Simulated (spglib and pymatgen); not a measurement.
## Nd(BC)2 in P4/mbm

Space group P4/mbm (No. 127); a = 5.3786 Å, b = 5.3786 Å, c = 3.8333 Å, α = 90.00°, β = 90.00°, γ = 90.00°

```csv
atom,site,symmetry,x,y,z
Nd,2a,4/m..,0.0000,0.0000,0.0000
B,4h,m.2m,0.1376,0.3624,0.5000
C,4h,m.2m,0.3389,0.1611,0.5000
```

Problem. List all atoms of the conventional cell.

Solution. 10 atoms, in fractional coordinates:

```tsv
atom	x	y	z
Nd	0.0000	0.0000	0.0000
Nd	0.5000	0.5000	0.0000
B	0.1376	0.3624	0.5000
B	0.3624	0.8624	0.5000
B	0.6376	0.1376	0.5000
B	0.8624	0.6376	0.5000
C	0.1611	0.6611	0.5000
C	0.3389	0.1611	0.5000
C	0.6611	0.8389	0.5000
C	0.8389	0.3389	0.5000
```

Structure: Materials Project mp-5765, relaxed with DFT. Worked out with spglib and pymatgen to 0.01 Å.
